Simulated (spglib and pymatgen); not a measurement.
A powder of HfFe2 is hexagonal.

Simulated powder pattern, Cu Kα, λ = 1.54184 Å (kinematic, ideal powder, no thermal factors, no anomalous dispersion; the 18 strongest lines at most, above 1 %, up to 2θ = 90°):

```
2θ (°)  I/Imax (%)
------  ----------
21.36           18
21.91           11
23.40           10
34.62           26
36.16           73
39.36           77
42.38           21
42.68          100
43.52           37
44.40           14
61.04           11
65.03           14
67.17           32
69.52           23
73.05           21
76.73           22
84.32          9.7
89.84           16
```

Task: What lattice and cell parameters give these lines?

Result: Centring P, a = b = 4.968 Å, c = 16.223 Å, α = β = 90.00°, γ = 120.00°. Lines: 21.36° (1 0 -1 1), 21.91° (0004), 23.40° (1 0 -1 2), 34.62° (1 0 -1 5), 36.16° (1 1 -2 0), 39.36° (1 0 -1 6), 42.38° (2 0 -2 1), 42.68° (1 1 -2 4), 43.52° (2 0 -2 2), 44.40° (1 0 -1 7), 61.04° (1 0 -1 10), 65.03° (3 0 -3 0), 67.17° (2 1 -3 6), 69.52° (3 0 -3 4), 73.05° (2 0 -2 10), 76.73° (2 2 -4 0), 84.32° (2 1 -3 10), 89.84° (3 1 -4 6). The structure behind the pattern has space group P6₃/mmc (No. 194); the lines alone need not fix it.

Structure: Materials Project mp-1191401, relaxed with DFT. Worked out with spglib and pymatgen to 0.01 Å.
